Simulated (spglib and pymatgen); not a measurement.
Dy5Bi3 in Pnma

Space group Pnma (No. 62); a = 12.0407 Å, b = 9.4425 Å, c = 8.2676 Å, α = β = γ = 90.00°

| atom | site | symmetry | x | y | z |
|---|---|---|---|---|---|
| Dy | 8d | 1 | 0.4352 | 0.0623 | 0.3106 |
| Dy | 4c | .m. | 0.2264 | 0.7500 | 0.1706 |
| Dy | 4c | .m. | 0.0049 | 0.7500 | 0.4793 |
| Dy | 4c | .m. | 0.2092 | 0.2500 | 0.1593 |
| Bi | 4c | .m. | 0.0275 | 0.2500 | 0.9003 |
| Bi | 8d | 1 | 0.1749 | 0.0079 | 0.4374 |

The cell is strained by +3 % along [100]; perpendicular directions and fractional coordinates are kept.

Q: What space group results, and how do the sites split?

A: Orthorhombic, point group mmm (order 8, from 8), Pearson symbol oP32. Sites in one of the equivalent settings:

Space group Pnma (No. 62); a = 12.4019 Å, b = 9.4425 Å, c = 8.2676 Å, α = β = γ = 90.00°

| atom | site | symmetry | x | y | z |
|---|---|---|---|---|---|
| Dy | 8d | 1 | 0.4352 | 0.0623 | 0.3106 |
| Dy | 4c | .m. | 0.2264 | 0.7500 | 0.1706 |
| Dy | 4c | .m. | 0.0049 | 0.7500 | 0.4793 |
| Dy | 4c | .m. | 0.2092 | 0.2500 | 0.1593 |
| Bi | 4c | .m. | 0.0275 | 0.2500 | 0.9003 |
| Bi | 8d | 1 | 0.1749 | 0.0079 | 0.4374 |

The structure is the DFT-relaxed one (GGA, GGA+U or r2SCAN) of Materials Project entry mp-1198474. By spglib and pymatgen, symprec 0.01 Å.
